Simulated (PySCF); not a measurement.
Gas-phase reaction: 2 F2 + 2 C2H3 (vinyl) ⇌ CH3CHF2 + 2 CHF

Computed with PySCF (xtb for GFN2) and rigid-rotor harmonic-oscillator thermochemistry at 1 bar. † marks an energy on the PBE0/def2-TZVP geometry and frequencies; other levels use their own. 6-31G* has spherical d functions here. Open shells (unrestricted): C2H3 (vinyl) (multiplicity 2); the rest are closed-shell singlets. GFN2 has no spin-polarisation term. B3LYP is the form with VWN-RPA correlation. CHF: computed as isolated molecules; such fragments, hydroxides, amides, oligomers or adducts are transient or little studied in the gas. The harmonic model lacks anharmonicity and excited electronic states, which grow with temperature; levels with a mode under 35 cm⁻¹ are left out. Internal rotation in CH3CHF2 is treated as a harmonic vibration of one conformer, which makes the entropy rough.

ΔH° and ΔS° at 298 K: B3LYP/6-31G* -782 kJ, -144 J/K; B3LYP/def2-TZVP† -776 kJ, -144 J/K; BLYP/def2-TZVP† -725 kJ, -144 J/K; GFN2-xTB -709 kJ, -144 J/K.

Question: With the heat capacities included, give log10 K (1 bar) at 500, 1000, 1400, 1600, 1800 K from B3LYP/6-31G*, B3LYP/def2-TZVP†, BLYP/def2-TZVP†, GFN2-xTB.

Answer: 
| T (K) | B3LYP/6-31G* | B3LYP/def2-TZVP† | BLYP/def2-TZVP† | GFN2-xTB |
|---|---|---|---|---|
| 500 | 74.0 | 73.5 | 68.1 | 66.5 |
| 1000 | 33.0 | 32.8 | 30.1 | 29.2 |
| 1400 | 21.3 | 21.2 | 19.3 | 18.6 |
| 1600 | 17.7 | 17.6 | 15.9 | 15.3 |
| 1800 | 14.9 | 14.8 | 13.3 | 12.7 |
